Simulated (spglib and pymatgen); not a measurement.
Simulated powder pattern, Fe Kα, λ = 1.93735 Å (kinematic, ideal powder, no thermal factors, no anomalous dispersion; the 14 strongest lines at most, above 1 %, up to 2θ = 90°):

```json
[
 {"2θ (°)": "25.10", "I/Imax (%)": "33"},
 {"2θ (°)": "28.99", "I/Imax (%)": "30"},
 {"2θ (°)": "31.67", "I/Imax (%)": "100"},
 {"2θ (°)": "33.41", "I/Imax (%)": "23"},
 {"2θ (°)": "38.56", "I/Imax (%)": "19"},
 {"2θ (°)": "42.86", "I/Imax (%)": "19"},
 {"2θ (°)": "44.21", "I/Imax (%)": "38"},
 {"2θ (°)": "44.67", "I/Imax (%)": "17"},
 {"2θ (°)": "46.12", "I/Imax (%)": "33"},
 {"2θ (°)": "46.57", "I/Imax (%)": "34"},
 {"2θ (°)": "50.31", "I/Imax (%)": "30"},
 {"2θ (°)": "51.92", "I/Imax (%)": "27"},
 {"2θ (°)": "61.63", "I/Imax (%)": "18"},
 {"2θ (°)": "63.27", "I/Imax (%)": "21"}
]
```

Pick the candidate that matches the pattern.
(A) NaYb3GeS7, P6₃ (No. 173), a = b = 9.8972 Å, c = 6.0231 Å, α = β = 90.00°, γ = 120.00°
(B) NaNd3GeS7, P6₃ (No. 173), a = b = 10.2967 Å, c = 5.8672 Å, α = β = 90.00°, γ = 120.00°
(C) Na2Ga2GeS6, Fdd2 (No. 43), a = 12.6242 Å, b = 23.0012 Å, c = 7.3884 Å, α = β = γ = 90.00°

B, NaNd3GeS7, P6₃ (No. 173), a = b = 10.2967 Å, c = 5.8672 Å, α = β = 90.00°, γ = 120.00°

Other candidates: NaYb3GeS7, DFT-relaxed, Materials Project mp-1190483; Na2Ga2GeS6, DFT-relaxed, Materials Project mp-1190388.

Coordinates from mp-1190540 of the Materials Project (computed, not measured). (spglib and pymatgen; tolerance 0.01 Å.)
